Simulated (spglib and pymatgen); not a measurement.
Simulated powder pattern, Cu Kα, λ = 1.54184 Å (kinematic, ideal powder, no thermal factors, no anomalous dispersion; the 14 strongest lines at most, above 1 %, up to 2θ = 90°):

```
2θ (°)  I/Imax (%)
------  ----------
18.52          2.9
32.36          100
37.54           55
42.17          1.5
54.13           38
64.49           42
67.74           13
80.11          6.0
89.05           18
```

**Question.** Pick the candidate that matches the pattern.
(A) Pr3InN, Pm-3m (No. 221), a = b = c = 5.0788 Å, α = β = γ = 90.00°
(B) Dy3InN, Pm-3m (No. 221), a = b = c = 4.7921 Å, α = β = γ = 90.00°
(C) DyZnIn, P6₃/mmc (No. 194), a = b = 4.6124 Å, c = 7.2939 Å, α = β = 90.00°, γ = 120.00°
(D) InNi3N, Pm-3m (No. 221), a = b = c = 3.8399 Å, α = β = γ = 90.00°

**Answer.** B, Dy3InN, Pm-3m (No. 221), a = b = c = 4.7921 Å, α = β = γ = 90.00°

Other candidates: DyZnIn, DFT-relaxed, Materials Project mp-1018681; InNi3N, DFT-relaxed, Materials Project mp-1070713; Pr3InN, DFT-relaxed, Materials Project mp-20990.

The structure is the DFT-relaxed one (GGA, GGA+U or r2SCAN) of Materials Project entry mp-31056. By spglib and pymatgen, symprec 0.01 Å.
